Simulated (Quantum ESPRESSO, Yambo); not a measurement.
An input for Quantum ESPRESSO 7.5 (CdS (Hawleyite)):

```
&control
  calculation = 'nscf'
  prefix = 'x'
  outdir = 'o'
  pseudo_dir = 'pseudo'
/
&system
  ibrav = 0
  nat = 2
  ntyp = 2
  ecutwfc = 94.0
  nbnd = 148
  force_symmorphic = .true.
/
&electrons
  conv_thr = 1e-9
  electron_maxstep = 80
  diago_full_acc = .true.
  diago_thr_init = 5e-6
/
ATOMIC_SPECIES
  Cd 112.41 Cd.upf
  S 32.06 S.upf
CELL_PARAMETERS angstrom
  -0.0000000000 2.9582000000 2.9582000000
  2.9582000000 -0.0000000000 2.9582000000
  2.9582000000 2.9582000000 -0.0000000000
ATOMIC_POSITIONS crystal
  Cd 0.0000000000 0.0000000000 0.0000000000
  S 0.2500000000 0.2500000000 0.2500000000
K_POINTS automatic
  4 4 4 0 0 0
```

```sh
OMP_NUM_THREADS=1 mpirun -n 4 pw.x -nk 4 -in pw.in > pw.out
```

Estimate wall time and host memory on 4 MPI ranks of Intel Xeon Platinum 8259CL at 2.50GHz (Skylake/Cascade Lake), shared host.

It took 16 s; on shared hardware allow 8 s to 32 s. Peak host memory was 0.52 GiB.

[Paths, hosts, dates, memory and timing lines, banners, echoed tables and standing remarks are left out of the program output.]

[Logs are printed without paths, hosts, clocks, repeated set-up lines and the standing remarks that a program may print on its own settings, such as how far it seeks lower states.]

[Runs of the session that timed out or met a known fault of the program may be left out.]

[Hosts, paths, dates, database ids (printed as entryN), source tags and the programs' standing remarks are cut or masked in the printed files.]
